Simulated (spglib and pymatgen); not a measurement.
# Li₂In₂SiSe₆: one structure

```yaml
crystal:
  lattice:
    - [6.43492, -3.76719, 0.00000]
    - [6.43492, 3.76719, 0.00000]
    - [-4.30612, 0.00000, 12.05796]
  atoms:
    - { symbol: Li, position: [0.60210, 0.97910, 0.84220] }
    - { symbol: Li, position: [0.97910, 0.60210, 0.34220] }
    - { symbol: Li, position: [0.59980, 0.39960, 0.50000] }
    - { symbol: Li, position: [0.39960, 0.59980, 0.00000] }
    - { symbol: In, position: [0.88540, 0.07340, 0.18900] }
    - { symbol: In, position: [0.07340, 0.88540, 0.68900] }
    - { symbol: In, position: [0.22340, 0.09020, 0.49210] }
    - { symbol: In, position: [0.09020, 0.22340, 0.99210] }
    - { symbol: Si, position: [0.45600, 0.99460, 0.24750] }
    - { symbol: Si, position: [0.99460, 0.45600, 0.74750] }
    - { symbol: Se, position: [0.74000, 0.22820, 0.00510] }
    - { symbol: Se, position: [0.22820, 0.74000, 0.50510] }
    - { symbol: Se, position: [0.33570, 0.87190, 0.87890] }
    - { symbol: Se, position: [0.87190, 0.33570, 0.37890] }
    - { symbol: Se, position: [0.28510, 0.79050, 0.19660] }
    - { symbol: Se, position: [0.79050, 0.28510, 0.69660] }
    - { symbol: Se, position: [0.27740, 0.31400, 0.19720] }
    - { symbol: Se, position: [0.31400, 0.27740, 0.69720] }
    - { symbol: Se, position: [0.74970, 0.79330, 0.16820] }
    - { symbol: Se, position: [0.79330, 0.74970, 0.66820] }
    - { symbol: Se, position: [0.56280, 0.03840, 0.43570] }
    - { symbol: Se, position: [0.03840, 0.56280, 0.93570] }
```

Compute the reciprocal basis b1, b2, b3 (a_i·b_j = 2π δ_ij).

rows in 1/Å:
```
 0.4882  -0.8339   0.1743
 0.4882   0.8339   0.1743
 0.0000   0.0000   0.5211
```

Zone volume 0.4243 Å⁻³.

How many irreducible k-points remain of a Γ-centred 4×4×2 mesh, with time reversal?

14 of 32.

Structure: Materials Project mp-1191817, relaxed with DFT. By spglib and pymatgen, symprec 0.01 Å.
